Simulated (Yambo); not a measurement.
# LiYSe$_{2}$: lowest vertical excitons

```
LiYSe2
1.0
    2.00626     1.15831     6.37853
   -2.00626     1.15831     6.37853
    0.00000    -2.31663     6.37853
Li Se Y
1 2 1
Direct
  0.50000   0.50000   0.50000
  0.75181   0.75181   0.75181
  0.24819   0.24819   0.24819
  0.00000   0.00000   0.00000
```

Cell and atoms were relaxed with PBEsol from Materials Project entry mp-15794, within its symmetry.

BSE in Yambo on norm-conserving PBE (Quantum ESPRESSO, 86 Ry, no spin-orbit coupling) bands: 6×6×6 mesh, 6 valence and 10 conduction bands, static screening with 57 bands and a 4 Ry block, scissor 1.20 eV, Tamm-Dancoff; field along x.

```csv
state,energy (eV),states within 2 meV,relative strength,class,main transitions
1,3.57,2,0.06,strong,VB → CB (84 %)
2,3.59,1,< 0.01,dark,several band pairs
3,3.62,1,< 0.01,dark,VB → CB (92 %)
4,3.63,2,1.00,strong,VB → CB (64 %)
5,3.65,1,< 0.01,dark,VB → CB (86 %)
6,3.66,2,< 0.01,dark,VB → CB (86 %)
```

These are vertical excitations (zero momentum); the indirect quasiparticle gap, about 2.48 eV, is smaller than the direct one (3.84 eV on the GW mesh). The direct quasiparticle gap on this mesh is 3.84 eV; counted from there, state 1 is bound by 0.27 eV. Convergence with the mesh was not shown.

Spin singlets only. Strengths are relative to the strongest of the lowest states of this run; strong means a line over 3 % of the spectrum's maximum, dark under 0.03 %. Absolute energies carry the error of the G0W0 scissor, whose convergence isn't established; the long-wavelength screening was taken along (1,1,1) although the crystal is anisotropic.

Spin-orbit splittings are left out.

Bands and orbitals come from the standard potentials; the scissor and the G0W0 gaps come from a run at the same geometry on the stringent ones, which hold whole semicore shells in the valence.

The structure is a Materials Project entry; no match was found in the copy of COD used, and its stability was not checked.
